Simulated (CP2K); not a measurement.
CP2K 2026.2, DFT, PBE, Gaussian and plane waves, DZVP-MOLOPT bases, GTH-PBE potentials: PbS, long cell, atoms displaced (from the phase in space group 12, mp-726184) (S4Pb4), 8 atoms. Basis and mesh were picked for this test and aren't claimed converged.

```yaml
cell: 4.22, 4.22, 33.13 Å; 93.1, 93.1, 90°
distance_to_the_nearest_atom: 2.64 to 2.75 Å
task: scf
basis: S=DZVP-MOLOPT-SR-GTH-q6 Pb=DZVP-MOLOPT-SR-GTH-q4
GLOBAL/RUN_TYPE: ENERGY_FORCE
GLOBAL/PRINT_LEVEL: LOW
QS/METHOD: GPW
QS/EPS_DEFAULT: 1e-12
MGRID/CUTOFF: 280 Ry
MGRID/REL_CUTOFF: 50 Ry
SCF/SCF_GUESS: ATOMIC
SCF/EPS_SCF: 1e-06
SCF/MAX_SCF: 150
SCF/DIAGONALIZATION/ALGORITHM: STANDARD
SCF/ADDED_MOS: 6
SCF/SMEAR/METHOD: FERMI_DIRAC
SCF/SMEAR/ELECTRONIC_TEMPERATURE: [K] 300
KPOINTS/SCHEME: MONKHORST-PACK 4 4 1
KPOINTS/GAMMA_CENTERED: T
GLOBAL/PREFERRED_DIAG_LIBRARY: ELPA (default)
MGRID/NGRIDS: 4 (default)
basis_functions: 104
```

Settings of this run: SCF/MIXING/METHOD = BROYDEN_MIXING, SCF/MIXING/ALPHA = 0.02, SCF/MIXING/NBUFFER = 8, SCF/MIXING/NSKIP = 0, SCF/MIXING/BETA = 0.5, SCF/MIXING/NMIXING = 2; 2 ranks.

```tsv
step	method	convergence	change of energy (Ha)
1	NoMix/Diag.	0.45022225	-5.51E+01
2	Broy./Diag.	0.00749039	1.84E+00
3	Broy./Diag.	0.18063329	-7.80E-01
4	Broy./Diag.	0.00747868	-1.58E+00
5	Broy./Diag.	0.01571588	2.80E-01
6	Broy./Diag.	0.00903563	5.59E-02
7	Broy./Diag.	0.00084146	6.71E-02
8	Broy./Diag.	0.00453646	-4.76E-03
9	Broy./Diag.	0.00190568	-4.53E-03
10	Broy./Diag.	0.00074267	-8.31E-03
11	Broy./Diag.	0.00301360	-1.01E-02
12	Broy./Diag.	0.00010209	-1.17E-02
13	Broy./Diag.	0.00219674	-9.48E-03
14	Broy./Diag.	0.00009048	-6.87E-03
…	…	…	…
32	Broy./Diag.	0.00003144	-1.41E-05
33	Broy./Diag.	0.00001309	-9.26E-05
34	Broy./Diag.	0.00001264	-1.22E-05
35	Broy./Diag.	0.00008075	-1.16E-04
36	Broy./Diag.	0.00001099	-2.46E-04
37	Broy./Diag.	0.00001767	-7.69E-05
38	Broy./Diag.	0.00002035	-8.67E-05
39	Broy./Diag.	0.00002681	-1.32E-04
…	…	…	…
56	Broy./Diag.	0.00000445	-1.28E-05
57	Broy./Diag.	0.00000391	-1.95E-05
58	Broy./Diag.	0.00000148	-2.63E-06
59	Broy./Diag.	0.00000422	-4.81E-06
60	Broy./Diag.	0.00000317	-7.11E-06
61	Broy./Diag.	0.00000459	2.02E-05
62	Broy./Diag.	0.00000268	2.20E-05
63	Broy./Diag.	0.00000069	1.02E-05
```

It converged after 63 SCF steps.

Task: The cycle is slow. Which setting should be changed?

Result: This is not unique; one that fits is SCF/MIXING/ALPHA = 0.4 (22 SCF steps) or SCF/MIXING/ALPHA = 0.8 (24 SCF steps), all else kept. The other changes of this size gave: SCF/MIXING/ALPHA = 0.3 (26); SCF/MIXING/ALPHA = 0.2 (30); SCF/MIXING/ALPHA = 0.1 (36). The first change moves the result by: energy under 0.001 meV/atom, forces (largest component) 0.29 meV/Å. Counts are of single runs.
